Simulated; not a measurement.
# Elastic response of SrTiO3/SrZrO3 superlattice along [001] (80 atoms), part 2 of 3

How stiff is SrTiO3/SrZrO3 superlattice along [001] (80 atoms), and how do its levels respond to strain?

Kohn-Sham DFT, PBE, PAW (set soft_1), plane waves.

The cell: 16 Sr, 4 Ti, 48 O and 12 Zr. Sampling is at Γ alone.

So far. Step 2 (Single point at the start): The r.m.s. force at the start is 0.47 eV/Å. Step 3 (Cell and atoms relaxed): The relaxation converged after 23 steps, with a largest force component of 0.048 eV/Å.

**4. Single point at the relaxed geometry**

One more single point at the end of the walk gives the fuller output and checks the residual forces.

input.yaml

```yaml
crystal:
  lattice:
    - [8.1296, 0.00293, 0.04121]
    - [0.00293, 8.13201, 0.04154]
    - [0.08078, 0.08144, 16.91958]
  atoms:
    - { symbol: Sr, position: [0.00993, 0.01686, 0.01334] }
    - { symbol: Ti, position: [0.27031, 0.26681, 0.12587] }
    - { symbol: O, position: [0.22072, 0.273, 0.99668] }
    - { symbol: O, position: [0.9915, 0.23425, 0.126] }
    - { symbol: O, position: [0.25512, 0.99389, 0.10178] }
    - { symbol: Sr, position: [0.01491, 0.02045, 0.24331] }
    [... 68 atom lines left out ...]
    - { symbol: O, position: [0.76675, 0.49699, 0.59098] }
    - { symbol: Sr, position: [0.50989, 0.51571, 0.75687] }
    - { symbol: Zr, position: [0.75263, 0.75275, 0.8805] }
    - { symbol: O, position: [0.77866, 0.71569, 0.74135] }
    - { symbol: O, position: [0.49407, 0.76755, 0.84788] }
    - { symbol: O, position: [0.68906, 0.4961, 0.8787] }
kpoints:
  mp_grid: { grid: [1, 1, 1] }
hamiltonian:
  xc: pbe
  pseudopotentials: { kind: paw, paw: { folder: soft_1 } }
scf:
  occupations: { method: fermi_dirac, width: 0.05 }
output:
  forces: true
  stress: true
  populations: true
  dos:
    method: { smearing: { sigma: 0.1 } }
    de: 0.1
    projected:
      site_lists:
        O: [O]
        Sr: [Sr]
        Ti: [Ti]
        Zr: [Zr]
        SrTiO3: [0, 1, 2, 3, 4, 20, 21, 22, 23, 24, 40, 41, 42, 43, 44, 60, 61, 62, 63, 64]
        SrZrO3: [5, 6, 7, 8, 9, 10, 11, 12, 13, 14, 15, 16, 17, 18, 19, 25, 26, 27, 28, 29, 30, 31, 32, 33, 34, 35, 36, 37, 38, 39, 45, 46, 47, 48, 49, 50, 51, 52, 53, 54, 55, 56, 57, 58, 59, 65, 66, 67, 68, 69, 70, 71, 72, 73, 74, 75, 76, 77, 78, 79]
  eigenvalues: true
  write_density: true
  write_potential: true
  volumetric_format: npy
```

On the command line:

```
> dft run input.yaml --threads 4 --pin off --max-ram 8192MiB --backend cpu --events-out ev --progress --plain --runs-dir out
```

Numbers of over 12 decimals in the logs are rounded to 6 here.

The log of the run:

```text
[...]
Crystal: 80 atoms, lattice volume = 1118.499 Å³
Basis set: ecut = 420 eV, 21869 PW (Γ), exchange–correlation on 120×120×240 points (8 copies of the dense FFT grid, shifted against one another)
Bands: 400, of which v1, the nominal top of the filled ones, is band 320 counted from 1 (319 counted from 0)
Symmetry: 1 space group operations
[...]
k-points: 1
[...]
SCF iter   1: F=—  HF=-144294.983434 eV  |F-HF|=—  |Δ(HF+E_count)|=         —  Δρ=5.32e-2  dr2=3.78e1  ethr=3.10e-3  ⟨swp⟩=7.0  Hψ=1844  notcnv=0  defer=29
[...]
SCF iter  10: F=-144288.622637 eV  HF=-144288.622637 eV  |F-HF|=2.19e-8  |Δ(HF+E_count)|=   8.61e-8  Δρ=2.33e-6  dr2=5.54e-8  ethr=1.56e-11  ⟨swp⟩=24.0  Hψ=4238  notcnv=0
SCF 1 converged in 10 iterations: F = -144288.622637 eV  dr2 = 5.54e-8
[...]
SCF converged after 10 iterations
Free energy (F): -144288.622637 eV
[...]
Internal energy: -144288.622637 eV  (E = F + TS)
E sigma→0 (E₀):  -144288.622637 eV
Fermi energy:    10.237322 eV
[...]
--- Forces (eV/Å), atoms counted from 1 ---
  atom   1  Sr     0.00381759    -0.00710364     0.00584495
  atom   2  Ti     0.01988084    -0.01965395    -0.00949008
  atom   3  O     -0.00515718     0.01433594    -0.02650545
  atom   4  O      0.00014159     0.00134995    -0.00559707
  atom   5  O      0.00476054    -0.00137135     0.00821829
  atom   6  Sr     0.00221457    -0.00416155    -0.01857286
  atom   7  Zr    -0.00178784    -0.00061369    -0.00260678
  atom   8  O     -0.00341111    -0.00060971     0.02471097
  atom   9  O      0.00398748     0.00396743     0.00558955
  atom  10  O      0.00201667     0.00010207     0.00011038
  atom  11  Sr     0.00176557     0.00020579     0.00606839
  atom  12  Zr     0.01558770     0.00424048     0.01545236
  atom  13  O     -0.00079000    -0.00659573    -0.00547485
  atom  14  O     -0.00877481    -0.00696869     0.00016169
[...]
atom  79  O     -0.00275972     0.00275047    -0.00644800
  atom  80  O     -0.00675563    -0.00786604    -0.02122714
  max |Σ_I F_I| component: 3.36e-5 eV/Å
--- Stress (GPa, compression-positive) ---
       -0.023607       0.008668      -0.006617
        0.008668      -0.025025      -0.008079
       -0.006617      -0.008079       0.000164
  P = ⅓ Tr σ = -0.0162 GPa (-0.162 kbar)
--- Band table (eV) ---
[...]
--- Löwdin populations: 80 sites ---
  site symbol       q [e]
     0     Sr      8.2566
     1     Ti     10.7851
     2      O      6.9105
[...]
79      O      6.8726
  spilling = 0.008335 (of n_electrons = 640.000000)
```

The job ended after 13 s (4 threads of Intel Xeon Platinum 8375C at 2.90GHz (Ice Lake), shared host; peak memory 1.7 GiB).

The run gave:

| Property | Result |
| --- | --- |
| free energy | -144288.6226 eV |
| free energy per atom | -1803.6078 eV/atom |
| SCF cycles | 10 |
| pressure | -0.01616 GPa |
| r.m.s. force component | 0.01073 eV/Å |
| longest force | 0.05113 eV/Å |
| Fermi energy | 10.24 eV |
| gap (highest filled to lowest empty level) | 3.3 eV |
| spilling of the projection | 0.008335 |

**5. Volume -3 %**

The relaxed cell is scaled evenly and the atoms are relaxed again; the stress at the end gives one point of P(V).

input.yaml, the sections that differ from step 4:

```yaml
crystal:
  lattice:
    - [8.04748, 0.0029, 0.04079]
    - [0.0029, 8.04986, 0.04112]
    - [0.07996, 0.08062, 16.74866]
  atoms:
    [... the 80 atom lines of step 4 ...]
output:
  forces: true
  eigenvalues: true
  stress: true
relax:
  f_tol: 0.05
  max_steps: 70
# kpoints, hamiltonian, scf: as in step 4
```

The log of the run:

```text
Warning: output.stress: scf.convergence.dr2_threshold = 1e-7 eV (the SCF's general default) is looser than the 8e-9 eV advised for a printed stress (1e-10 eV for each atom of the cell: 80). What an SCF threshold leaves in a stress goes as its square root, and in the free energy as the threshold itself, and one threshold admits the most on a small cell: [...]
[...]
Crystal: 80 atoms, lattice volume = 1084.943 Å³
Basis set: ecut = 420 eV, 21171 PW (Γ), exchange–correlation on 108×108×240 points (8 copies of the dense FFT grid, shifted against one another)
Bands: 400, of which v1, the nominal top of the filled ones, is band 320 counted from 1 (319 counted from 0)
Symmetry: 1 space group operations
[...]
k-points: 1
[...]
SCF iter   1: F=—  HF=-144294.349538 eV  |F-HF|=—  |Δ(HF+E_count)|=         —  Δρ=5.32e-2  dr2=3.72e1  ethr=3.10e-3  ⟨swp⟩=8.0  Hψ=1956  notcnv=0  defer=23
[...]
SCF iter   7: F=—  HF=-144288.121194 eV  |F-HF|=—  |Δ(HF+E_count)|=   1.21e-4  Δρ=6.16e-5  dr2=5.36e-5  ethr=2.26e-7  ⟨swp⟩=2.0  Hψ=549  notcnv=0  defer=75
SCF iter   8: F=-144288.121202 eV  HF=-144288.121201 eV  |F-HF|=4.25e-7  |Δ(HF+E_count)|=   7.52e-6  Δρ=1.64e-5  dr2=3.14e-6  ethr=8.38e-9  ⟨swp⟩=20.0  Hψ=2912  notcnv=0
SCF 1 converged in 8 iterations: F = -144288.121202 eV  dr2 = 3.14e-6
[...]
relax step   1: F+E_penalty+E_count = -144288.12120152 eV  Δ(F+E_penalty+E_count) = +0.000e0 eV  max|allowed force component| = 3.872e-1 eV/Å  Δτ_max = 0.0000 Å  (8 SCF iters, dr2 threshold 6.25e-5 eV, accepted)
[...]
relax step   2: F+E_penalty+E_count = -144288.13468129 eV  Δ(F+E_penalty+E_count) = -1.348e-2 eV  max|allowed force component| = 3.895e-1 eV/Å  Δτ_max = 0.0467 Å  (6 SCF iters, dr2 threshold 9.37e-6 eV, accepted)
[...]
relax step   3: F+E_penalty+E_count = -144288.17763091 eV  Δ(F+E_penalty+E_count) = -4.295e-2 eV  max|allowed force component| = 3.131e-1 eV/Å  Δτ_max = 0.0672 Å  (6 SCF iters, dr2 threshold 9.48e-6 eV, accepted)
relax step   4: F+E_penalty+E_count = -144288.24545280 eV  Δ(F+E_penalty+E_count) = -6.782e-2 eV  max|allowed force component| = 8.030e-2 eV/Å  Δτ_max = 0.0370 Å  (6 SCF iters, dr2 threshold 6.34e-5 eV, accepted)
relax step   5: F+E_penalty+E_count = -144288.24657626 eV  Δ(F+E_penalty+E_count) = -1.123e-3 eV  max|allowed force component| = 7.563e-2 eV/Å  Δτ_max = 0.0108 Å  (6 SCF iters, accepted)
[...]
relax step   6: F+E_penalty+E_count = -144288.24862294 eV  Δ(F+E_penalty+E_count) = -2.047e-3 eV  max|allowed force component| = 1.505e-2 eV/Å  Δτ_max = 0.0070 Å  (6 SCF iters, accepted)
SCF converged after 6 iterations
Free energy (F): -144288.248623 eV
[...]
Internal energy: -144288.248623 eV  (E = F + TS)
E sigma→0 (E₀):  -144288.248623 eV
Fermi energy:    10.584015 eV
[...]
Σ components = -144288.248623   (vs F -144288.248623, Δ=0.00e0)
--- Forces (eV/Å), atoms counted from 1 ---
  atom   1  Sr     0.00414753     0.00419031     0.00507906
  atom   2  Ti    -0.00783530     0.00062091     0.01088422
  atom   3  O     -0.00431995    -0.00301170     0.00212281
  atom   4  O      0.00181407    -0.00462568    -0.00226867
[...]
atom  80  O      0.00794974    -0.00122173    -0.00086702
  max |Σ_I F_I| component: 5.29e-5 eV/Å
--- Stress (GPa, compression-positive) ---
        3.805325      -0.361776      -0.305899
       -0.361776       3.786250      -0.309222
       -0.305898      -0.309222       3.415845
  P = ⅓ Tr σ = 3.6691 GPa (36.691 kbar)
--- Band table (eV) ---
[...]
--- Relaxed structure (6 steps of the walk, 6 accepted, 0 SCFs on fresh bases) ---
  F+E_penalty+E_count = -144288.24862294 eV   max|allowed force component| = 1.505e-2 eV/Å
  atoms:
    - { symbol: Sr, position: [0.00693563, 0.014716, 0.012542] }
    - { symbol: Ti, position: [0.270862, 0.265937, 0.125796] }
    - { symbol: O, position: [0.224197, 0.274573, 0.997583] }
    - { symbol: O, position: [0.993948, 0.239873, 0.125949] }
[...]
- { symbol: O, position: [0.681736, 0.496094, 0.879401] }
```

Elapsed: 54 s, on 4 threads; peak memory 1.6 GiB.

The program notes that the SCF threshold is loose for the stress.

The relaxation converged after 6 steps, 0.127 eV below its start, with a largest force component of 0.015 eV/Å.

Volume -3 %: the energy stands 0.374 eV above that of the reference, at a pressure of 3.67 GPa.

**6. Volume +3 %**

The relaxed cell is scaled to another volume.

input.yaml, the sections that differ from step 5:

```yaml
crystal:
  lattice:
    - [8.2101, 0.00296, 0.04162]
    - [0.00296, 8.21253, 0.04195]
    - [0.08158, 0.08225, 17.08711]
  atoms:
    [... the 80 atom lines of step 4 ...]
# kpoints, hamiltonian, scf, output, relax: as in step 5
```

The log of the run:

```text
[...]
Crystal: 80 atoms, lattice volume = 1152.054 Å³
Basis set: ecut = 420 eV, 22567 PW (Γ), exchange–correlation on 120×120×240 points (8 copies of the dense FFT grid, shifted against one another)
Bands: 400, of which v1, the nominal top of the filled ones, is band 320 counted from 1 (319 counted from 0)
Symmetry: 1 space group operations
[...]
k-points: 1
[...]
SCF iter   1: F=—  HF=-144294.707871 eV  |F-HF|=—  |Δ(HF+E_count)|=         —  Δρ=5.33e-2  dr2=3.87e1  ethr=3.10e-3  ⟨swp⟩=8.0  Hψ=1957  notcnv=0  defer=22
[...]
SCF iter   7: F=—  HF=-144288.174840 eV  |F-HF|=—  |Δ(HF+E_count)|=   1.91e-5  Δρ=8.16e-5  dr2=1.47e-4  ethr=2.69e-7  ⟨swp⟩=2.0  Hψ=546  notcnv=0  defer=75
SCF iter   8: F=-144288.174841 eV  HF=-144288.174844 eV  |F-HF|=2.61e-6  |Δ(HF+E_count)|=   3.66e-6  Δρ=2.38e-5  dr2=8.22e-6  ethr=9.77e-9  ⟨swp⟩=17.0  Hψ=3205  notcnv=0
SCF 1 converged in 8 iterations: F = -144288.174841 eV  dr2 = 8.22e-6
[...]
relax step   1: F+E_penalty+E_count = -144288.17484110 eV  Δ(F+E_penalty+E_count) = +0.000e0 eV  max|allowed force component| = 3.112e-1 eV/Å  Δτ_max = 0.0000 Å  (8 SCF iters, dr2 threshold 6.25e-5 eV, accepted)
[...]
relax step   2: F+E_penalty+E_count = -144288.18141599 eV  Δ(F+E_penalty+E_count) = -6.575e-3 eV  max|allowed force component| = 3.770e-1 eV/Å  Δτ_max = 0.0481 Å  (6 SCF iters, dr2 threshold 6.05e-6 eV, accepted)
[...]
relax step   3: F+E_penalty+E_count = -144287.88156739 eV  Δ(F+E_penalty+E_count) = +2.998e-1 eV  max|allowed force component| = 7.627e-1 eV/Å  Δτ_max = 0.2000 Å  (7 SCF iters, dr2 threshold 8.88e-6 eV, rejected (line search))
relax step   4: F+E_penalty+E_count = -144288.28278312 eV  Δ(F+E_penalty+E_count) = -1.014e-1 eV  max|allowed force component| = 9.623e-2 eV/Å  Δτ_max = 0.0511 Å  (8 SCF iters, accepted)
relax step   5: F+E_penalty+E_count = -144288.24836258 eV  Δ(F+E_penalty+E_count) = +3.442e-2 eV  max|allowed force component| = 4.320e-1 eV/Å  Δτ_max = 0.0439 Å  (8 SCF iters, rejected (line search))
relax step   6: F+E_penalty+E_count = -144288.29505216 eV  Δ(F+E_penalty+E_count) = -1.227e-2 eV  max|allowed force component| = 8.457e-2 eV/Å  Δτ_max = 0.0220 Å  (7 SCF iters, accepted)
relax step   7: F+E_penalty+E_count = -144288.29640646 eV  Δ(F+E_penalty+E_count) = -1.354e-3 eV  max|allowed force component| = 6.647e-2 eV/Å  Δτ_max = 0.0117 Å  (6 SCF iters, accepted)
relax step   8: F+E_penalty+E_count = -144288.29734815 eV  Δ(F+E_penalty+E_count) = -9.417e-4 eV  max|allowed force component| = 2.031e-2 eV/Å  Δτ_max = 0.0065 Å  (6 SCF iters, dr2 threshold 2.73e-6 eV, accepted)
[...]
relax step   9: F+E_penalty+E_count = -144288.29734816 eV  Δ(F+E_penalty+E_count) = -1.397e-8 eV  max|allowed force component| = 2.032e-2 eV/Å  Δτ_max = 0.0000 Å  (7 SCF iters, accepted)
SCF converged after 7 iterations
Free energy (F): -144288.297348 eV
[...]
Internal energy: -144288.297348 eV  (E = F + TS)
E sigma→0 (E₀):  -144288.297348 eV
Fermi energy:    9.909044 eV
[...]
Σ components = -144288.297348   (vs F -144288.297348, Δ=0.00e0)
--- Forces (eV/Å), atoms counted from 1 ---
  atom   1  Sr     0.00326270    -0.00276630    -0.00162864
  atom   2  Ti     0.01859218    -0.01344084     0.00946399
  atom   3  O     -0.00079219    -0.00048724    -0.01807287
  atom   4  O      0.00209182    -0.00306022    -0.00616030
[...]
atom  80  O     -0.00058585    -0.00084938    -0.00085039
  max |Σ_I F_I| component: 1.00e-5 eV/Å
--- Stress (GPa, compression-positive) ---
       -3.262123       0.308585       0.274972
        0.308585      -3.279654       0.273391
        0.274972       0.273391      -2.590554
  P = ⅓ Tr σ = -3.0441 GPa (-30.441 kbar)
--- Band table (eV) ---
[...]
--- Relaxed structure (9 steps of the walk, 7 accepted, 0 SCFs on fresh bases) ---
  F+E_penalty+E_count = -144288.29734816 eV   max|allowed force component| = 2.032e-2 eV/Å
  atoms:
    - { symbol: Sr, position: [0.012075, 0.019076, 0.014412] }
    - { symbol: Ti, position: [0.270608, 0.267301, 0.126083] }
    - { symbol: O, position: [0.218159, 0.272306, 0.995680] }
    - { symbol: O, position: [0.988787, 0.230578, 0.125974] }
[...]
- { symbol: O, position: [0.695751, 0.495937, 0.877557] }
```

Run time: 78 s. Hardware: 4 threads; peak memory 1.7 GiB; 4.8 min of CPU time.

The relaxation converged after 9 steps, 0.123 eV below its start, with a largest force component of 0.020 eV/Å.

Volume +3 %: the energy stands 0.325 eV above that of the reference, at a pressure of -3.04 GPa.

**7. Volume -6 %**

The relaxed cell is scaled to another volume.

Input and log are left out; they have the form of those shown for this kind of step.

Elapsed: 38 s, on 4 threads of Intel Xeon Platinum 8375C at 2.90GHz (Ice Lake), shared host; peak memory 1.6 GiB.

The relaxation converged after 5 steps, 0.508 eV below its start, with a largest force component of 0.041 eV/Å.

Volume -6 %: the energy stands 1.60 eV above that of the reference, at a pressure of 8.18 GPa.

**8. Volume +6 %**

The relaxed cell is scaled to another volume.

Input and log are left out; they have the form of those shown for this kind of step.

It took 73 s on 4 threads of Intel Xeon Platinum 8375C at 2.90GHz (Ice Lake), shared host; peak memory 1.8 GiB.

The relaxation converged after 8 steps, 0.487 eV below its start, with a largest force component of 0.031 eV/Å.

Volume +6 %: the energy stands 1.23 eV above that of the reference, at a pressure of -5.46 GPa.

**9. Volume -10 %**

The relaxed cell is scaled to another volume.

input.yaml, the sections that differ from step 6:

```yaml
crystal:
  lattice:
    - [7.84904, 0.00283, 0.03979]
    - [0.00283, 7.85137, 0.04011]
    - [0.07799, 0.07863, 16.33567]
  atoms:
    [... the 80 atom lines of step 4 ...]
# kpoints, hamiltonian, scf, output, relax: as in step 6
```

The log of the run:

```text
[...]
Crystal: 80 atoms, lattice volume = 1006.648 Å³
Basis set: ecut = 420 eV, 19663 PW (Γ), exchange–correlation on 108×108×240 points (8 copies of the dense FFT grid, shifted against one another)
Bands: 400, of which v1, the nominal top of the filled ones, is band 320 counted from 1 (319 counted from 0)
Symmetry: 1 space group operations
[...]
k-points: 1
[...]
SCF iter   1: F=—  HF=-144288.398864 eV  |F-HF|=—  |Δ(HF+E_count)|=         —  Δρ=5.43e-2  dr2=3.64e1  ethr=3.10e-3  ⟨swp⟩=8.0  Hψ=1956  notcnv=0  defer=24
[...]
SCF iter   6: F=—  HF=-144282.294585 eV  |F-HF|=—  |Δ(HF+E_count)|=   2.60e-3  Δρ=3.02e-4  dr2=8.42e-4  ethr=7.39e-7  ⟨swp⟩=2.0  Hψ=624  notcnv=0  defer=75
SCF iter   7: F=-144282.294485 eV  HF=-144282.294505 eV  |F-HF|=1.97e-5  |Δ(HF+E_count)|=   8.00e-5  Δρ=7.08e-5  dr2=4.75e-5  ethr=9.77e-9  ⟨swp⟩=17.0  Hψ=3084  notcnv=0
SCF 1 converged in 7 iterations: F = -144282.294485 eV  dr2 = 4.75e-5
[...]
relax step   1: F+E_penalty+E_count = -144282.29448487 eV  Δ(F+E_penalty+E_count) = +0.000e0 eV  max|allowed force component| = 1.390e0 eV/Å  Δτ_max = 0.0000 Å  (7 SCF iters, dr2 threshold 6.25e-5 eV, accepted)
[...]
relax step   2: F+E_penalty+E_count = -144282.80936944 eV  Δ(F+E_penalty+E_count) = -5.149e-1 eV  max|allowed force component| = 1.112e0 eV/Å  Δτ_max = 0.1262 Å  (6 SCF iters, dr2 threshold 1.00e-4 eV, accepted)
[...]
relax step   3: F+E_penalty+E_count = -144283.31425069 eV  Δ(F+E_penalty+E_count) = -5.049e-1 eV  max|allowed force component| = 7.004e-1 eV/Å  Δτ_max = 0.1446 Å  (6 SCF iters, dr2 threshold 7.73e-5 eV, accepted)
relax step   4: F+E_penalty+E_count = -144283.68286277 eV  Δ(F+E_penalty+E_count) = -3.686e-1 eV  max|allowed force component| = 2.563e-1 eV/Å  Δτ_max = 0.0604 Å  (6 SCF iters, dr2 threshold 1.00e-4 eV, accepted)
relax step   5: F+E_penalty+E_count = -144283.64230201 eV  Δ(F+E_penalty+E_count) = +4.056e-2 eV  max|allowed force component| = 2.135e-1 eV/Å  Δτ_max = 0.0666 Å  (6 SCF iters, dr2 threshold 8.80e-6 eV, rejected (line search))
relax step   6: F+E_penalty+E_count = -144283.71574937 eV  Δ(F+E_penalty+E_count) = -3.289e-2 eV  max|allowed force component| = 2.130e-1 eV/Å  Δτ_max = 0.0237 Å  (7 SCF iters, accepted)
relax step   7: F+E_penalty+E_count = -144283.72493919 eV  Δ(F+E_penalty+E_count) = -9.190e-3 eV  max|allowed force component| = 8.050e-2 eV/Å  Δτ_max = 0.0150 Å  (6 SCF iters, dr2 threshold 6.08e-6 eV, accepted)
[...]
relax step   8: F+E_penalty+E_count = -144283.72653004 eV  Δ(F+E_penalty+E_count) = -1.591e-3 eV  max|allowed force component| = 3.331e-2 eV/Å  Δτ_max = 0.0059 Å  (6 SCF iters, accepted)
SCF converged after 6 iterations
Free energy (F): -144283.726530 eV
[...]
Internal energy: -144283.726530 eV  (E = F + TS)
E sigma→0 (E₀):  -144283.726530 eV
Fermi energy:    11.547170 eV
[...]
Σ components = -144283.726530   (vs F -144283.726530, Δ=0.00e0)
--- Forces (eV/Å), atoms counted from 1 ---
  atom   1  Sr    -0.00121710     0.00175121    -0.02226024
  atom   2  Ti    -0.00154087     0.00887122    -0.02511363
  atom   3  O     -0.00031653     0.00091684    -0.01445276
  atom   4  O      0.00692994     0.00120359     0.00600134
[...]
atom  80  O     -0.00130463    -0.00054519     0.00173616
  max |Σ_I F_I| component: 5.60e-5 eV/Å
--- Stress (GPa, compression-positive) ---
       15.904987      -1.479551      -1.126832
       -1.479551      15.885255      -1.133282
       -1.126832      -1.133282      15.363729
  P = ⅓ Tr σ = 15.7180 GPa (157.180 kbar)
--- Band table (eV) ---
[...]
--- Relaxed structure (8 steps of the walk, 7 accepted, 0 SCFs on fresh bases) ---
  F+E_penalty+E_count = -144283.72653004 eV   max|allowed force component| = 3.331e-2 eV/Å
  atoms:
    - { symbol: Sr, position: [0.0018472, 0.010833, 0.011401] }
    - { symbol: Ti, position: [0.270448, 0.264738, 0.125751] }
    - { symbol: O, position: [0.229827, 0.276736, 0.999617] }
    - { symbol: O, position: [0.999292, 0.247417, 0.126304] }
[...]
- { symbol: O, position: [0.668969, 0.496478, 0.880539] }
```

Wall time 60 s (4 threads); peak memory 1.6 GiB; 3.6 min of CPU time.

The relaxation converged after 8 steps, 1.43 eV below its start, with a largest force component of 0.033 eV/Å.

Volume -10 %: the energy stands 4.90 eV above that of the reference, at a pressure of 15.7 GPa.

(Continued in part 3 of 3.)

[Logs are printed without paths, hosts, clocks, repeated set-up lines and the standing remarks that a program may print on its own settings, such as how far it seeks lower states.]

[Hosts, paths, dates, database ids (printed as entryN), source tags and the programs' standing remarks are cut or masked in the printed files.]
